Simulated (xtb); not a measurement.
xtb input:

```bash
xtb mol.xyz --gfn 1 --sp --chrg 1 --uhf 0
```
mol.xyz:
```
13

O      0.09041697     1.37791382    -0.18779456
C     -0.00982598    -0.13004891     0.40195624
H      0.91810424     1.83476373     0.04877502
H     -0.00181154     0.04836753     1.47563666
C     -1.32283362    -0.63858445    -0.10532915
C      1.22945583    -0.80489250    -0.09674474
H     -1.33371987    -0.70917591    -1.19240562
H      1.23837083    -0.87677422    -1.18375461
H     -2.16546243    -0.03824823     0.24093732
H      2.14052577    -0.31882789     0.25542016
H     -1.46007508    -1.64261112     0.30298611
H      1.23250793    -1.81806075     0.31204239
H     -0.67255296     1.93841150     0.04342497
```

**Question.** Which total energy does the run end on?

**Answer.** -15.40248 Eh (GFN1-xTB).

It need not be the lowest isomer of its formula.
